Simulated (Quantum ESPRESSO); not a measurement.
# Collinear magnetic orders of EuAl2 with Quantum ESPRESSO

Wanted: the moments of EuAl2 and the energy of each order that was tried.

Calculated with Quantum ESPRESSO 7.5; PBE; plane waves with SSSP 1.3 efficiency PBE potentials, no spin-orbit coupling.

## Step 1: Starting point

It takes space group Fd-3m (No. 227, cubic). Conventional cell: a = 8.130 Å, b = 8.130 Å, c = 8.130 Å, α = 90.00°, β = 90.00°, γ = 90.00°. Nearest to Eu lie 12 Al at 3.37 Å and 4 Eu at 3.52 Å. Al has 6 Al at 2.87 Å and 6 Eu at 3.37 Å nearest. Farther neighbours are not listed.

The cell comes from the Crystallography Open Database.

## Step 2: Start 1: ferro ++

The signs are those of the starting moments on the seeded atoms, the atoms that are given a moment.

pw.in

```
&CONTROL
  calculation = 'scf'
  prefix = 'pwscf'
  outdir = './tmp'
  pseudo_dir = './pseudo'
  disk_io = 'nowf'
/
&SYSTEM
  ibrav = 0
  nat = 6
  ntyp = 2
  ecutwfc = 50
  ecutrho = 400
  nbnd = 40
  occupations = 'smearing'
  smearing = 'fd'
  degauss = 0.00734986
  nspin = 2
  starting_magnetization(1) = 0.4118
  starting_magnetization(2) = 0
/
&ELECTRONS
  conv_thr = 1.2d-08
  electron_maxstep = 150
  mixing_beta = 0.3
/
ATOMIC_SPECIES
Eu    151.9640 Eu.paw.z_17.atompaw.wentzcovitch.v1.2.upf
Al     26.9815 Al.pbe-n-kjpaw_psl.1.0.0.UPF
CELL_PARAMETERS bohr
   0.0000000000    7.6822091281    7.6822091281
   7.6822091281    0.0000000000    7.6822091281
   7.6822091281    7.6822091281    0.0000000000
ATOMIC_POSITIONS crystal
Eu      0.0000000000    0.0000000000    0.0000000000
Eu      0.2500000000    0.2500000000    0.2500000000
Al      0.6250000000    0.6250000000    0.6250000000
Al      0.1250000000    0.6250000000    0.6250000000
Al      0.6250000000    0.6250000000    0.1250000000
Al      0.6250000000    0.1250000000    0.6250000000
K_POINTS automatic
6 6 6 0 0 0
```

On the command line:

```sh
$ OMP_NUM_THREADS=1 mpirun -n 2 pw.x -nk 2 -in pw.in > pw.out
```

The program printed:

```text
Program PWSCF v.7.5 starts

     file Eu.paw.z_17.atompaw.wentzcovitch.v1.2.upf: wavefunction(s)  6S 0P 5D 0D 4F 0F renormalized
     file Al.pbe-n-kjpaw_psl.1.0.0.UPF: wavefunction(s)  3S 3P renormalized
     Message from routine setup:
     using ibrav=0 with symmetry is DISCOURAGED, use correct ibrav instead

     K-points division:     npool     =       2
     Subspace diagonalization in iterative solution of the eigenvalue problem:

     G-vector sticks info
     --------------------
     sticks:   dense  smooth     PW     G-vecs:    dense   smooth      PW
     Sum        3253    1639    463               122589    43407    6615

     Using Slab Decomposition

     bravais-lattice index     =            0
     lattice parameter (alat)  =      10.8643  a.u.
     unit-cell volume          =     906.7517 (a.u.)^3
     number of atoms/cell      =            6
     number of atomic types    =            2
     number of electrons       =        46.00
     number of Kohn-Sham states=           40
     kinetic-energy cutoff     =      50.0000  Ry
     charge density cutoff     =     400.0000  Ry
     scf convergence threshold =      1.2E-08
     mixing beta               =       0.3000
     number of iterations used =            8  plain     mixing
     Exchange-correlation= SLA  PW   PBX  PBC
                           (   1   4   3   4   0   0   0)

     celldm(1)=  10.864284  celldm(2)=   0.000000  celldm(3)=   0.000000
     celldm(4)=   0.000000  celldm(5)=   0.000000  celldm(6)=   0.000000

     crystal axes: (cart. coord. in units of alat)
               a(1) = (   0.000000   0.707107   0.707107 )
               a(2) = (   0.707107   0.000000   0.707107 )
               a(3) = (   0.707107   0.707107   0.000000 )

     reciprocal axes: (cart. coord. in units 2 pi/alat)
               b(1) = ( -0.707107  0.707107  0.707107 )
               b(2) = (  0.707107 -0.707107  0.707107 )
               b(3) = (  0.707107  0.707107 -0.707107 )

     PseudoPot. # 1 for Eu read from file:
     Eu.paw.z_17.atompaw.wentzcovitch.v1.2.upf
     Pseudo is Projector augmented-wave + core cor, Zval = 17.0
     Generated using ATOMPAW code
     Shape of augmentation charge: BESSEL
     Using radial grid of 1109 points,  8 beta functions with:
                l(1) =   0
                l(2) =   0
                l(3) =   1
                l(4) =   1
                l(5) =   2
                l(6) =   2
                l(7) =   3
                l(8) =   3
     Q(r) pseudized with 0 coefficients

     PseudoPot. # 2 for Al read from file:
     Al.pbe-n-kjpaw_psl.1.0.0.UPF
     Pseudo is Projector augmented-wave + core cor, Zval =  3.0
     Generated using "atomic" code by A. Dal Corso  v.5.1
     Shape of augmentation charge: PSQ
     Using radial grid of 1135 points,  6 beta functions with:
                l(1) =   0
                l(2) =   0
                l(3) =   1
                l(4) =   1
                l(5) =   2
                l(6) =   2
     Q(r) pseudized with 0 coefficients

     atomic species   valence    mass     pseudopotential
     Eu               17.00   151.96400     Eu( 1.00)
     Al                3.00    26.98150     Al( 1.00)

     Starting magnetic structure
     atomic species   magnetization
     Eu              0.412
     Al              0.000

     48 Sym. Ops., with inversion, found (24 have fractional translation)

   Cartesian axes

     site n.     atom                  positions (alat units)
         1        Eu     tau(   1) = (   0.0000000   0.0000000   0.0000000  )
         2        Eu     tau(   2) = (   0.3535534   0.3535534   0.3535534  )
         3        Al     tau(   3) = (   0.8838835   0.8838835   0.8838835  )
         4        Al     tau(   4) = (   0.8838835   0.5303301   0.5303301  )
         5        Al     tau(   5) = (   0.5303301   0.5303301   0.8838835  )
         6        Al     tau(   6) = (   0.5303301   0.8838835   0.5303301  )

     number of k points=    16  Fermi-Dirac smearing, width (Ry)=  0.0073
                       cart. coord. in units 2pi/alat
        k(    1) = (   0.0000000   0.0000000   0.0000000), wk =   0.0046296
        k(    2) = (   0.1178511   0.1178511  -0.1178511), wk =   0.0370370
        k(    3) = (   0.2357023   0.2357023  -0.2357023), wk =   0.0370370
        k(    4) = (  -0.3535534  -0.3535534   0.3535534), wk =   0.0185185
        k(    5) = (   0.2357023   0.0000000  -0.0000000), wk =   0.0277778
        [... 11 further k-points ...]

     Dense  grid:   122589 G-vectors     FFT dimensions: (  72,  72,  72)

     Smooth grid:    43407 G-vectors     FFT dimensions: (  60,  60,  60)

     Generating pointlists ...
     new r_m :   0.2418 (alat units)  2.6275 (a.u.) for type    1
     new r_m :   0.2062 (alat units)  2.2408 (a.u.) for type    2

     Initial potential from superposition of free atoms

     starting charge      45.9814, renormalised to      46.0000
     Starting wfcs are   80 randomized atomic wfcs
     Checking if some PAW data can be deallocated...

     Self-consistent Calculation

     iteration #  1     ecut=    50.00 Ry     beta= 0.30
     Davidson diagonalization with overlap
     ethr =  1.00E-02,  avg # of iterations =  3.2

     total energy              =   -1442.39010459 Ry
     estimated scf accuracy    <       1.64665309 Ry

     total magnetization       =    14.84 Bohr mag/cell
     absolute magnetization    =    14.87 Bohr mag/cell

     iteration #  2     ecut=    50.00 Ry     beta= 0.30
     Davidson diagonalization with overlap
     ethr =  3.58E-03,  avg # of iterations =  4.9

     total energy              =   -1440.84376214 Ry
     estimated scf accuracy    <      21.47205404 Ry

     total magnetization       =     6.58 Bohr mag/cell
     absolute magnetization    =     7.10 Bohr mag/cell

     iteration #  3     ecut=    50.00 Ry     beta= 0.30
     Davidson diagonalization with overlap
     ethr =  3.58E-03,  avg # of iterations =  2.5

     total energy              =   -1443.25042522 Ry
     estimated scf accuracy    <       0.57645042 Ry

     total magnetization       =    15.23 Bohr mag/cell
     absolute magnetization    =    15.24 Bohr mag/cell

     [... further iterations left out ...]

     iteration # 15     ecut=    50.00 Ry     beta= 0.30
     Davidson diagonalization with overlap
     ethr =  1.94E-10,  avg # of iterations =  2.0

     total energy              =   -1443.28761154 Ry
     estimated scf accuracy    <       0.00000002 Ry

     total magnetization       =    13.93 Bohr mag/cell
     absolute magnetization    =    14.04 Bohr mag/cell

     iteration # 16     ecut=    50.00 Ry     beta= 0.30
     Davidson diagonalization with overlap
     ethr =  4.93E-11,  avg # of iterations =  3.7

     total energy              =   -1443.28761155 Ry
     estimated scf accuracy    <       0.00000004 Ry

     total magnetization       =    13.93 Bohr mag/cell
     absolute magnetization    =    14.04 Bohr mag/cell

     iteration # 17     ecut=    50.00 Ry     beta= 0.30
     Davidson diagonalization with overlap
     ethr =  4.93E-11,  avg # of iterations =  1.4

     total energy              =   -1443.28761155 Ry
     estimated scf accuracy    <       0.00000012 Ry

     total magnetization       =    13.93 Bohr mag/cell
     absolute magnetization    =    14.04 Bohr mag/cell

     iteration # 18     ecut=    50.00 Ry     beta= 0.30
     Davidson diagonalization with overlap
     ethr =  4.93E-11,  avg # of iterations =  2.0

     Magnetic moment per site  (integrated on atomic sphere of radius R)
     atom   1 (R=0.242)  charge= 15.2968  magn=  6.7331
     atom   2 (R=0.242)  charge= 15.2968  magn=  6.7331
     atom   3 (R=0.206)  charge=  1.6696  magn= -0.0058
     atom   4 (R=0.206)  charge=  1.6696  magn= -0.0058
     atom   5 (R=0.206)  charge=  1.6696  magn= -0.0058
     atom   6 (R=0.206)  charge=  1.6696  magn= -0.0058

     End of self-consistent calculation

     [... lines left out ...]
     the Fermi energy is     9.4772 ev

!    total energy              =   -1443.28761155 Ry
     total all-electron energy =     -3227.858738 Ry
     estimated scf accuracy    <       0.00000001 Ry
     smearing contrib. (-TS)   =      -0.01913099 Ry
     internal energy E=F+TS    =   -1443.26848057 Ry

     The total energy is F=E-TS. E is the sum of the following terms:
     one-electron contribution =    -212.92343753 Ry
     hartree contribution      =     136.85196416 Ry
     xc contribution           =     -52.73644503 Ry
     ewald contribution        =    -261.77218108 Ry
     one-center paw contrib.   =   -1052.68838108 Ry

     total magnetization       =    13.93 Bohr mag/cell
     absolute magnetization    =    14.04 Bohr mag/cell

     convergence has been achieved in  18 iterations

=------------------------------------------------------------------------------=
   JOB DONE.
=------------------------------------------------------------------------------=
```

Elapsed: 3.9 min, on 2 MPI ranks of Intel Xeon Platinum 8375C at 2.90GHz (Ice Lake), shared host; peak memory 1.4 GiB.

Spin moment in the atom's sphere by atom:

```csv
atom,spin moment in the atom's sphere (μB)
Eu1,6.73
Eu2,6.73
Al3,-0.01
Al4,-0.01
Al5,-0.01
Al6,-0.01
```

Read from the output:

```
smearing term TS       : 0.2603 eV
magnetization          : 13.93 μB
absolute magnetization : 14.04 μB
final state            : ferromagnetic
```

## Step 3: Start 2: antiferro +−

Edit pw.in of step 2 so:

```diff
@@ -10,6 +10,6 @@
   nat = 6
-  ntyp = 2
+  ntyp = 3
   ecutwfc = 50
   ecutrho = 400
-  nbnd = 40
+  nbnd = 33
   occupations = 'smearing'
@@ -19,3 +19,4 @@
   starting_magnetization(1) = 0.4118
-  starting_magnetization(2) = 0
+  starting_magnetization(2) = -0.4118
+  starting_magnetization(3) = 0
 /
@@ -27,3 +28,4 @@
 ATOMIC_SPECIES
-Eu    151.9640 Eu.paw.z_17.atompaw.wentzcovitch.v1.2.upf
+Eu1   151.9640 Eu.paw.z_17.atompaw.wentzcovitch.v1.2.upf
+Eu2   151.9640 Eu.paw.z_17.atompaw.wentzcovitch.v1.2.upf
 Al     26.9815 Al.pbe-n-kjpaw_psl.1.0.0.UPF
@@ -34,4 +36,4 @@
 ATOMIC_POSITIONS crystal
-Eu      0.0000000000    0.0000000000    0.0000000000
-Eu      0.2500000000    0.2500000000    0.2500000000
+Eu1     0.0000000000    0.0000000000    0.0000000000
+Eu2     0.2500000000    0.2500000000    0.2500000000
 Al      0.6250000000    0.6250000000    0.6250000000
```

The program printed:

```text
[banner, memory and clock lines left out]
Program PWSCF v.7.5 starts

     file Eu.paw.z_17.atompaw.wentzcovitch.v1.2.upf: wavefunction(s)  6S 0P 5D 0D 4F 0F renormalized
     file Eu.paw.z_17.atompaw.wentzcovitch.v1.2.upf: wavefunction(s)  6S 0P 5D 0D 4F 0F renormalized
     file Al.pbe-n-kjpaw_psl.1.0.0.UPF: wavefunction(s)  3S 3P renormalized
     Message from routine setup:
     using ibrav=0 with symmetry is DISCOURAGED, use correct ibrav instead

     bravais-lattice index     =            0
     lattice parameter (alat)  =      10.8643  a.u.
     unit-cell volume          =     906.7517 (a.u.)^3
     number of atoms/cell      =            6
     number of atomic types    =            3
     number of electrons       =        46.00
     number of Kohn-Sham states=           33
     kinetic-energy cutoff     =      50.0000  Ry
     charge density cutoff     =     400.0000  Ry
     scf convergence threshold =      1.2E-08
     mixing beta               =       0.3000
     number of iterations used =            8  plain     mixing
     Exchange-correlation= SLA  PW   PBX  PBC
                           (   1   4   3   4   0   0   0)

     celldm(1)=  10.864284  celldm(2)=   0.000000  celldm(3)=   0.000000
     celldm(4)=   0.000000  celldm(5)=   0.000000  celldm(6)=   0.000000

     crystal axes: (cart. coord. in units of alat)
               a(1) = (   0.000000   0.707107   0.707107 )
               a(2) = (   0.707107   0.000000   0.707107 )
               a(3) = (   0.707107   0.707107   0.000000 )

     reciprocal axes: (cart. coord. in units 2 pi/alat)
               b(1) = ( -0.707107  0.707107  0.707107 )
               b(2) = (  0.707107 -0.707107  0.707107 )
               b(3) = (  0.707107  0.707107 -0.707107 )

     PseudoPot. # 1 for Eu read from file:
     Eu.paw.z_17.atompaw.wentzcovitch.v1.2.upf
     Pseudo is Projector augmented-wave + core cor, Zval = 17.0

     PseudoPot. # 2 for Eu read from file:
     Eu.paw.z_17.atompaw.wentzcovitch.v1.2.upf
     Pseudo is Projector augmented-wave + core cor, Zval = 17.0

     PseudoPot. # 3 for Al read from file:
     Al.pbe-n-kjpaw_psl.1.0.0.UPF
     Pseudo is Projector augmented-wave + core cor, Zval =  3.0

     atomic species   valence    mass     pseudopotential
     Eu1              17.00   151.96400     Eu( 1.00)
     Eu2              17.00   151.96400     Eu( 1.00)
     Al                3.00    26.98150     Al( 1.00)

     Starting magnetic structure
     atomic species   magnetization
     Eu1             0.412
     Eu2            -0.412
     Al              0.000

     24 Sym. Ops. (no inversion) found

   Cartesian axes

     site n.     atom                  positions (alat units)
         1        Eu1    tau(   1) = (   0.0000000   0.0000000   0.0000000  )
         2        Eu2    tau(   2) = (   0.3535534   0.3535534   0.3535534  )
         3        Al     tau(   3) = (   0.8838835   0.8838835   0.8838835  )
         4        Al     tau(   4) = (   0.8838835   0.5303301   0.5303301  )
         5        Al     tau(   5) = (   0.5303301   0.5303301   0.8838835  )
         6        Al     tau(   6) = (   0.5303301   0.8838835   0.5303301  )

     number of k points=    16  Fermi-Dirac smearing, width (Ry)=  0.0073
                       cart. coord. in units 2pi/alat
        k(    1) = (   0.0000000   0.0000000   0.0000000), wk =   0.0046296
        k(    2) = (   0.1178511   0.1178511  -0.1178511), wk =   0.0370370
        k(    3) = (   0.2357023   0.2357023  -0.2357023), wk =   0.0370370
        k(    4) = (  -0.3535534  -0.3535534   0.3535534), wk =   0.0185185
        k(    5) = (   0.2357023   0.0000000  -0.0000000), wk =   0.0277778
        [... 11 further k-points ...]

     Dense  grid:   122589 G-vectors     FFT dimensions: (  72,  72,  72)

     Smooth grid:    43407 G-vectors     FFT dimensions: (  50,  50,  50)

     Generating pointlists ...
     new r_m :   0.2418 (alat units)  2.6275 (a.u.) for type    1
     new r_m :   0.2418 (alat units)  2.6275 (a.u.) for type    2
     new r_m :   0.2062 (alat units)  2.2408 (a.u.) for type    3

     Initial potential from superposition of free atoms

     starting charge      45.9814, renormalised to      46.0000
     Starting wfcs are   80 randomized atomic wfcs
     Checking if some PAW data can be deallocated...

     Self-consistent Calculation

     iteration #  1     ecut=    50.00 Ry     beta= 0.30
     Davidson diagonalization with overlap
     ethr =  1.00E-02,  avg # of iterations =  2.4

     total energy              =   -1441.94387266 Ry
     estimated scf accuracy    <       2.23344442 Ry

     total magnetization       =    -0.68 Bohr mag/cell
     absolute magnetization    =    13.87 Bohr mag/cell

     iteration #  2     ecut=    50.00 Ry     beta= 0.30
     Davidson diagonalization with overlap
     ethr =  4.86E-03,  avg # of iterations = 12.5

     total energy              =   -1441.50895637 Ry
     estimated scf accuracy    <      29.44959240 Ry

     total magnetization       =    -6.68 Bohr mag/cell
     absolute magnetization    =     7.99 Bohr mag/cell

     [... further iterations left out ...]

     iteration # 29     ecut=    50.00 Ry     beta= 0.30
     Davidson diagonalization with overlap
     ethr =  9.73E-11,  avg # of iterations =  1.5

     total energy              =   -1443.28774694 Ry
     estimated scf accuracy    <       0.00000002 Ry

     total magnetization       =    -0.00 Bohr mag/cell
     absolute magnetization    =    13.94 Bohr mag/cell

     iteration # 30     ecut=    50.00 Ry     beta= 0.30
     Davidson diagonalization with overlap
     ethr =  3.80E-11,  avg # of iterations =  1.8

     Magnetic moment per site  (integrated on atomic sphere of radius R)
     atom   1 (R=0.242)  charge= 15.2969  magn=  6.6995
     atom   2 (R=0.242)  charge= 15.2969  magn= -6.6995
     atom   3 (R=0.206)  charge=  1.6698  magn= -0.0000
     atom   4 (R=0.206)  charge=  1.6698  magn= -0.0000
     atom   5 (R=0.206)  charge=  1.6698  magn= -0.0000
     atom   6 (R=0.206)  charge=  1.6698  magn= -0.0000

     End of self-consistent calculation

     [... lines left out ...]
     the Fermi energy is     9.4839 ev

!    total energy              =   -1443.28774694 Ry
     total all-electron energy =     -3227.858873 Ry
     estimated scf accuracy    <          2.7E-10 Ry
     smearing contrib. (-TS)   =      -0.01796912 Ry
     internal energy E=F+TS    =   -1443.26977782 Ry

     The total energy is F=E-TS. E is the sum of the following terms:
     one-electron contribution =    -212.94362463 Ry
     hartree contribution      =     136.86621999 Ry
     xc contribution           =     -52.73552280 Ry
     ewald contribution        =    -261.77218108 Ry
     one-center paw contrib.   =   -1052.68466929 Ry

     total magnetization       =     0.00 Bohr mag/cell
     absolute magnetization    =    13.94 Bohr mag/cell

     convergence has been achieved in  30 iterations
```

It took 5.9 min on 2 MPI ranks; peak memory 1.5 GiB.

Spin moment in the atom's sphere by atom:

```csv
atom,spin moment in the atom's sphere (μB)
Eu1,6.70
Eu2,-6.70
Al3,0.00
Al4,0.00
Al5,0.00
Al6,0.00
```

Read from the output:

* smearing term TS: 0.2445 eV
* magnetization: 0 μB
* absolute magnetization: 13.94 μB
* final state: antiferromagnetic

## Step 4: Run 3, typed as no spin polarisation

pw.in

```
&CONTROL
  calculation = 'scf'
  prefix = 'pwscf'
  outdir = './tmp'
  pseudo_dir = './pseudo'
  disk_io = 'nowf'
/
&SYSTEM
  ibrav = 0
  nat = 6
  ntyp = 2
  ecutwfc = 50
  ecutrho = 400
  nbnd = 33
  occupations = 'smearing'
  smearing = 'fd'
  degauss = 0.00734986
/
&ELECTRONS
  conv_thr = 1.2d-08
  electron_maxstep = 150
  mixing_beta = 0.3
/
ATOMIC_SPECIES
Eu    151.9640 Eu.paw.z_17.atompaw.wentzcovitch.v1.2.upf
Al     26.9815 Al.pbe-n-kjpaw_psl.1.0.0.UPF
CELL_PARAMETERS bohr
   0.0000000000    7.6822091281    7.6822091281
   7.6822091281    0.0000000000    7.6822091281
   7.6822091281    7.6822091281    0.0000000000
ATOMIC_POSITIONS crystal
Eu      0.0000000000    0.0000000000    0.0000000000
Eu      0.2500000000    0.2500000000    0.2500000000
Al      0.6250000000    0.6250000000    0.6250000000
Al      0.1250000000    0.6250000000    0.6250000000
Al      0.6250000000    0.6250000000    0.1250000000
Al      0.6250000000    0.1250000000    0.6250000000
K_POINTS automatic
6 6 6 0 0 0
```

The program printed:

```text
     [... lines left out ...]
Program PWSCF v.7.5 starts
     [... lines left out ...]
     number of atoms/cell      =            6
     [... lines left out ...]
     number of electrons       =        46.00
     number of Kohn-Sham states=           33
     kinetic-energy cutoff     =      50.0000  Ry
     charge density cutoff     =     400.0000  Ry
     scf convergence threshold =      1.2E-08
     [... lines left out ...]
     48 Sym. Ops., with inversion, found (24 have fractional translation)
     [... lines left out ...]
     number of k points=    16  Fermi-Dirac smearing, width (Ry)=  0.0073
     [... lines left out ...]
     iteration # 30     ecut=    50.00 Ry     beta= 0.30
     [... lines left out ...]
     the Fermi energy is     9.5017 ev
!    total energy              =   -1442.34871874 Ry
     [... lines left out ...]
     estimated scf accuracy    <          4.1E-10 Ry
     smearing contrib. (-TS)   =      -0.11842673 Ry
     [... lines left out ...]
     convergence has been achieved in  30 iterations
```

Wall time 3.6 min (2 MPI ranks); peak memory 1.3 GiB; 7.2 min of CPU time.

Numbers from this step:

| Property | Result |
| --- | --- |
| smearing term TS | 1.611 eV |
| final state | non-magnetic (no spin polarisation) |

[end of part 1 of 2]

[Logs and program files are shortened in this print: banners, set-up blocks, solver, clock and traceback lines can be left out without a mark of their own.]

[Logs are printed without paths, hosts, clocks, repeated set-up lines and the standing remarks that a program may print on its own settings, such as how far it seeks lower states.]

[Hosts, paths, dates, database ids (printed as entryN), source tags and the programs' standing remarks are cut or masked in the printed files.]

[Where a cell is said to come from a database of computed structures, the database is the Materials Project.]
